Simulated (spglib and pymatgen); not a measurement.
```cif
data_Ag4F24Fe4K8
_chemical_formula_sum 'K8 Fe4 Ag4 F24'
_space_group_name_H-M_alt 'Fm-3m'
_space_group_IT_number 225
_space_group_name_Hall '-F 4 2 3'
_cell_length_a 8.73234
_cell_length_b 8.73234
_cell_length_c 8.73234
_cell_angle_alpha 90.000
_cell_angle_beta 90.000
_cell_angle_gamma 90.000
loop_
_atom_site_label
_atom_site_type_symbol
_atom_site_symmetry_multiplicity
_atom_site_Wyckoff_symbol
_atom_site_fract_x
_atom_site_fract_y
_atom_site_fract_z
_atom_site_occupancy
K1 K 8 c 0.25000 0.25000 0.25000 1
Fe1 Fe 4 a 0.00000 0.00000 0.00000 1
Ag1 Ag 4 b 0.50000 0.50000 0.50000 1
F1 F 24 e 0.00000 0.00000 0.22520 1
```

Q: List the strongest reflections for Cu Kα1 radiation (λ = 1.54056 Å).

A: Simulated powder pattern, Cu Kα1, λ = 1.54056 Å (kinematic, ideal powder, no thermal factors, no anomalous dispersion; the 30 strongest lines at most, above 1 %, up to 2θ = 90°):

```
2θ (°)  d (Å)  I/Imax (%)          hkl
------  -----  ----------  -----------
17.58   5.042         4.8        (111)
20.32   4.366          44        (200)
28.90   3.087         100        (220)
34.02   2.633         9.5        (311)
41.32   2.183          50        (400)
45.23   2.003         8.0        (331)
46.47   1.953          17        (420)
51.21   1.782          35        (422)
54.56   1.681         2.5  (333)+(511)
59.87   1.544          28        (440)
62.91   1.476         1.5        (531)
63.91   1.455         7.6  (442)+(600)
67.82   1.381          17        (620)
70.68   1.332         1.1        (533)
75.34   1.260         8.2        (444)
78.09   1.223         1.2  (711)+(551)
79.00   1.211         3.7        (640)
82.62   1.167          19        (642)
85.31   1.137         3.2  (731)+(553)
89.77   1.092         3.8        (800)
```

The structure is the DFT-relaxed one (GGA, GGA+U or r2SCAN) of Materials Project entry mp-1112286. By spglib and pymatgen, symprec 0.01 Å.
